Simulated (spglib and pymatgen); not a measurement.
Zn₂Cu(AsO₄)₂: triclinic, a = 5.1578 Å, b = 5.4175 Å, c = 6.8570 Å, α = 69.89°, β = 87.30°, γ = 67.69°.

Problem. Give the spacings of the planes (1 -1 1) and (-1 2 0) and the angle between them.

Solution. d(1 -1 1) = 2.366 Å, d(-1 2 0) = 1.839 Å, angle between normals 158.6°; both lie in the zone [-2 -1 1].

Problem. Compute d for (3 3 -1) and (-1 2 0) and their interplanar angle.

Solution. d(3 3 -1) = 1.323 Å, d(-1 2 0) = 1.839 Å, angle between normals 73.9°; both lie in the zone [219].

Problem. Give the spacings of the planes (123) and (2 -2 1) and the angle between them.

Solution. d(123) = 1.985 Å, d(2 -2 1) = 1.311 Å, angle between normals 87.9°; both lie in the zone [8 5 -6].

The structure is the DFT-relaxed one (GGA, GGA+U or r2SCAN) of Materials Project entry mp-6278. Worked out with spglib and pymatgen to 0.01 Å.
